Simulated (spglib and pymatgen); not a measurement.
NaH2N: orthorhombic, a = 7.8110 Å, b = 9.0005 Å, c = 10.1431 Å, α = 90.00°, β = 90.00°, γ = 90.00°.

Task: Give the spacings of the planes (1 -1 0) and (-2 3 3) and the angle between them.

Result: d(1 -1 0) = 5.899 Å, d(-2 3 3) = 1.946 Å, angle between normals 143.3°; both lie in the zone [-3 -3 1].

Task: Give the spacings of the planes (0 -2 3) and (-1 3 2) and the angle between them.

Result: d(0 -2 3) = 2.703 Å, d(-1 3 2) = 2.452 Å, angle between normals 96.0°; both lie in the zone [-13 -3 -2].

Task: Give the spacings of the planes (3 0 -2) and (311) and the angle between them.

Result: d(3 0 -2) = 2.316 Å, d(311) = 2.428 Å, angle between normals 43.9°; both lie in the zone [2 -9 3].

Coordinates from mp-23850 of the Materials Project (computed, not measured). By spglib and pymatgen, symprec 0.01 Å.
